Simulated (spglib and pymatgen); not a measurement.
## Co₅NiS₈ in F-43m

```cif
data_Co20Ni4S32
_chemical_formula_sum 'Co20 Ni4 S32'
_space_group_name_H-M_alt 'F-43m'
_space_group_IT_number 216
_space_group_name_Hall 'F -4 2 3'
_cell_length_a 9.36713
_cell_length_b 9.36713
_cell_length_c 9.36713
_cell_angle_alpha 90.000
_cell_angle_beta 90.000
_cell_angle_gamma 90.000
loop_
_atom_site_label
_atom_site_type_symbol
_atom_site_symmetry_multiplicity
_atom_site_Wyckoff_symbol
_atom_site_fract_x
_atom_site_fract_y
_atom_site_fract_z
_atom_site_occupancy
Co1 Co 16 e 0.62560 0.62560 0.62560 1
Co2 Co 4 c 0.25000 0.25000 0.25000 1
Ni1 Ni 4 a 0.00000 0.00000 0.00000 1
S1 S 16 e 0.86498 0.86498 0.86498 1
S2 S 16 e 0.38575 0.38575 0.38575 1
```

Q: Decompose the zone-centre vibrations into irreducible representations and say which are IR or Raman active.

A: Point group -43m, 14 atoms in the primitive cell, 42 modes. Γ = 3A1 + 3E + 3T1 + 8T2. Acoustic: T2. IR active: 7T2. Raman active: 3A1 + 3E + 7T2. Silent: 3T1. (Labels as in phonopy's character tables, standard setting.)

Q: Can this crystal be polar, piezoelectric or chiral, and how many independent tensor components has it?

A: Point group: -43m
Centre of inversion: no
Chiral (Sohncke) group: no
Spontaneous polarisation: forbidden
Dielectric tensor: 1 independent; non-zero ε11, ε22, ε33
Piezoelectric tensor: 1 independent; non-zero d14, d25, d36
Elastic tensor: 3 independent; non-zero C11, C12, C13, C22, C23, C33, C44, C55, C66

(Cartesian frame: a along x, b in the xy plane; Voigt indices.)

Coordinates from mp-1226019 of the Materials Project (computed, not measured). By spglib and pymatgen, symprec 0.01 Å.
